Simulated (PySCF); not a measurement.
Gas-phase reaction: 3 SnO₂ + SnHF₃ + H₂O → 3 HOF + 4 SnO

Computed with PySCF (xtb for GFN2) and rigid-rotor harmonic-oscillator thermochemistry at 1 bar. † marks an energy on the PBE0/def2-TZVP geometry and frequencies; other levels use their own. CCSD(T) freezes the core. All species are closed-shell singlets. Sn: scalar-relativistic def2 core potential, no spin-orbit coupling. SnO₂, SnHF₃: computed as isolated molecules; such fragments, hydroxides, amides, oligomers or adducts are transient or little studied in the gas. CCSD(T) isn't extrapolated to the basis-set limit; its ΔH°(298 K) is 589.1 kJ in def2-SVP and 749.4 kJ in def2-TZVPP. The harmonic model lacks anharmonicity and excited electronic states, which grow with temperature; levels with a mode under 35 cm⁻¹ are left out. Warning, large T1 diagnostic: SnO, SnO₂ (CCSD(T)/def2-SVP†, CCSD(T)/def2-TZVPP†).

ΔH° and ΔS° at 298 K: CCSD(T)/def2-SVP† 589 kJ, 337 J/K; CCSD(T)/def2-TZVPP† 749 kJ, 337 J/K; GFN2-xTB 319 kJ, 285 J/K.

Task: With the heat capacities included, give log10 K (1 bar) at 1200, 1400, 1600, 1800, 2000 K from CCSD(T)/def2-SVP†, CCSD(T)/def2-TZVPP†, GFN2-xTB.

Result: 
```json
[
 {"T (K)": "1200", "CCSD(T)/def2-SVP†": "-9.2", "CCSD(T)/def2-TZVPP†": "-16.2", "GFN2-xTB": "-0.3"},
 {"T (K)": "1400", "CCSD(T)/def2-SVP†": "-5.8", "CCSD(T)/def2-TZVPP†": "-11.8", "GFN2-xTB": "1.4"},
 {"T (K)": "1600", "CCSD(T)/def2-SVP†": "-3.2", "CCSD(T)/def2-TZVPP†": "-8.5", "GFN2-xTB": "2.7"},
 {"T (K)": "1800", "CCSD(T)/def2-SVP†": "-1.3", "CCSD(T)/def2-TZVPP†": "-5.9", "GFN2-xTB": "3.7"},
 {"T (K)": "2000", "CCSD(T)/def2-SVP†": "0.3", "CCSD(T)/def2-TZVPP†": "-3.9", "GFN2-xTB": "4.4"}
]
```
